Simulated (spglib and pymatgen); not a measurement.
```cif
data_Cl24Cs8K4Sb4
_chemical_formula_sum 'K4 Cs8 Sb4 Cl24'
_space_group_name_H-M_alt 'Fm-3m'
_space_group_IT_number 225
_space_group_name_Hall '-F 4 2 3'
_cell_length_a 11.38958
_cell_length_b 11.38958
_cell_length_c 11.38958
_cell_angle_alpha 90.000
_cell_angle_beta 90.000
_cell_angle_gamma 90.000
loop_
_atom_site_label
_atom_site_type_symbol
_atom_site_symmetry_multiplicity
_atom_site_Wyckoff_symbol
_atom_site_fract_x
_atom_site_fract_y
_atom_site_fract_z
_atom_site_occupancy
K1 K 4 b 0.50000 0.50000 0.50000 1
Cs1 Cs 8 c 0.25000 0.25000 0.25000 1
Sb1 Sb 4 a 0.00000 0.00000 0.00000 1
Cl1 Cl 24 e 0.00000 0.00000 0.23414 1
```

Which lines does a powder of this crystal give with Fe Kα radiation (λ = 1.93735 Å)?

Simulated powder pattern, Fe Kα, λ = 1.93735 Å (kinematic, ideal powder, no thermal factors, no anomalous dispersion; the 30 strongest lines at most, above 1 %, up to 2θ = 90°):

```tsv
2θ (°)	I/Imax (%)	hkl
16.94	18	(111)
27.84	100	(220)
32.77	5.6	(311)
34.27	32	(222)
39.78	65	(400)
43.52	1.0	(331)
49.25	43	(422)
52.45	4.9	(511)+(333)
57.52	43	(440)
60.42	4.1	(531)
65.08	21	(620)
68.69	11	(622)
72.21	14	(444)
74.80	2.9	(551)+(711)
79.06	25	(642)
81.58	1.6	(553)+(731)
85.75	6.9	(800)
```

Structure: Materials Project mp-1111873, relaxed with DFT. By spglib and pymatgen, symprec 0.01 Å.
